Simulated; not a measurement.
DFT, PBE, plane waves, the program's default PAW files: Li2GeN2, atoms displaced (from the phase in space group 14, mp-1029776) (Li8N8Ge4), 20 atoms. Basis and mesh were picked for this test and aren't claimed converged.

```
Quantity                                                   Result
------------------------------  ---------------------------------
cell                            5.61, 6.68, 5.55 Å; 90, 92.3, 90°
distance to the nearest atom                       1.79 to 2.23 Å
task                                                 single point
k mesh                                                      4×4×4
hamiltonian.xc                                                pbe
kind of files                                                 paw
scf.occupations.method                                fermi_dirac
scf.occupations.width                                     0.05 eV
output.forces                                                true
binding of workers (--pin)                                    off
k-point pools (--kpoint-pools)                                  1
memory maximum (--max-ram)                                   8GiB
accuracy                                         medium (default)
basis.precision                                    auto (default)
basis.xc_grid                                         2 (default)
scf.eigensolver.kind                               auto (default)
scf.mixing.algorithm                               auto (default)
scf.mixing.preconditioner                          auto (default)
scf.convergence.dr2_threshold               2.07742e-07 (default)
scf.lower_state_search                            light (default)
k-points after symmetry                                        36
bands at the start                                             80
electrons                                                     120
plane waves at Γ                                             4069
cutoff (eV)                                                   420
FFT grid                                                 40×45×40
symmetry operations                                             1
```

One run each. The counts of a restarted run leave out the earlier run.

All on 4 threads. Base settings, kept where nothing else is said: earlier_run = none (default) (scf.initial_density.chi_scale, scf.initial_density.normalization, checkpoint.read, checkpoint.density_extrapolation, kpoints.initial_grid not set). The settings tried:
- checkpoint.read = first.ck, earlier_run = first_atom_moved_ang=0.03 orbitals_saved=true, checkpoint.density_extrapolation = none
- the base settings
- scf.initial_density.chi_scale = 0.1
- checkpoint.read = first.ck, earlier_run = first_atom_moved_ang=0.1 orbitals_saved=false
- checkpoint.read = first.ck, earlier_run = first_atom_moved_ang=0.1 orbitals_saved=false, checkpoint.density_extrapolation = follow_atoms
- scf.initial_density.chi_scale = 0, scf.initial_density.normalization = cell
- kpoints.initial_grid = auto
- checkpoint.read = first.ck, earlier_run = first_atom_moved_ang=0 orbitals_saved=false hamiltonian.xc=lda
- checkpoint.read = first.ck, earlier_run = first_atom_moved_ang=0.3 orbitals_saved=false
- checkpoint.read = first.ck, earlier_run = first_atom_moved_ang=0 orbitals_saved=false scf.convergence.dr2_threshold=0.001
- checkpoint.read = first.ck, earlier_run = first_atom_moved_ang=0 orbitals_saved=true scf.convergence.dr2_threshold=0.001
- checkpoint.read = first.ck, earlier_run = first_atom_moved_ang=0.03 orbitals_saved=false
- checkpoint.read = first.ck, earlier_run = first_atom_moved_ang=0.1 orbitals_saved=false, checkpoint.density_extrapolation = none
- checkpoint.read = first.ck, earlier_run = first_atom_moved_ang=0 orbitals_saved=false kpoints.mp_grid.grid=2×2×2

Q: Predict which of these converge in the fewest SCF iterations (all cycles of the run, searches included).

A: Fewest SCF iterations (all cycles of the run, searches included), with those close behind: checkpoint.read = first.ck, earlier_run = first_atom_moved_ang=0 orbitals_saved=true scf.convergence.dr2_threshold=0.001 (2); checkpoint.read = first.ck, earlier_run = first_atom_moved_ang=0 orbitals_saved=false scf.convergence.dr2_threshold=0.001 (3). Most among those that reach the base run's result: kpoints.initial_grid = auto (13). All converged.

```
setting                                                                                                                                   SCF iterations (all cycles of the run, searches included)  applications of H to a band        end
----------------------------------------------------------------------------------------------------------------------------------------  ---------------------------------------------------------  ---------------------------  ---------
checkpoint.read = first.ck, earlier_run = first_atom_moved_ang=0 orbitals_saved=true scf.convergence.dr2_threshold=0.001                                                                          2                        17154  converged
checkpoint.read = first.ck, earlier_run = first_atom_moved_ang=0 orbitals_saved=false scf.convergence.dr2_threshold=0.001                                                                         3                        35977  converged
the base settings                                                                                                                                                                                 6                        38218  converged
checkpoint.read = first.ck, earlier_run = first_atom_moved_ang=0.03 orbitals_saved=false                                                                                                          6                        43336  converged
checkpoint.read = first.ck, earlier_run = first_atom_moved_ang=0.1 orbitals_saved=false                                                                                                           6                        42939  converged
checkpoint.read = first.ck, earlier_run = first_atom_moved_ang=0.1 orbitals_saved=false, checkpoint.density_extrapolation = follow_atoms                                                          6                        42939  converged
checkpoint.read = first.ck, earlier_run = first_atom_moved_ang=0 orbitals_saved=false kpoints.mp_grid.grid=2×2×2                                                                                  6                        41030  converged
checkpoint.read = first.ck, earlier_run = first_atom_moved_ang=0.3 orbitals_saved=false                                                                                                           7                        47760  converged
checkpoint.read = first.ck, earlier_run = first_atom_moved_ang=0.03 orbitals_saved=true, checkpoint.density_extrapolation = none                                                                  7                        45336  converged
checkpoint.read = first.ck, earlier_run = first_atom_moved_ang=0 orbitals_saved=false hamiltonian.xc=lda                                                                                          7                        48603  converged
checkpoint.read = first.ck, earlier_run = first_atom_moved_ang=0.1 orbitals_saved=false, checkpoint.density_extrapolation = none                                                                  8                        53956  converged
scf.initial_density.chi_scale = 0.1                                                                                                                                                               9                        54188  converged
scf.initial_density.chi_scale = 0, scf.initial_density.normalization = cell                                                                                                                       9                        51922  converged
kpoints.initial_grid = auto                                                                                                                                                                      13                        49685  converged
```

Keys are those of the program.
